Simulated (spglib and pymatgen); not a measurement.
Cs$_{2}$Zr(WO$_{4}$)$_{3}$ structure problem

Cs₂Zr(WO₄)₃: monoclinic, a = 12.9119 Å, b = 7.4522 Å, c = 7.5766 Å, α = 90.00°, β = 124.55°, γ = 90.00°.

Question: Compute d for (3 -1 1) and (211) and their interplanar angle.

Answer: d(3 -1 1) = 2.393 Å, d(211) = 2.972 Å, angle between normals 42.6°; both lie in the zone [-2 -1 5].

Question: Compute d for (-1 1 3) and (1 -1 0) and their interplanar angle.

Answer: d(-1 1 3) = 2.200 Å, d(1 -1 0) = 6.103 Å, angle between normals 90.9°; both lie in the zone [110].

Question: Compute d for (312) and (-1 0 2) and their interplanar angle.

Answer: d(312) = 1.817 Å, d(-1 0 2) = 3.595 Å, angle between normals 43.9°; both lie in the zone [2 -8 1].

Coordinates from mp-1226158 of the Materials Project (computed, not measured). By spglib and pymatgen, symprec 0.01 Å.
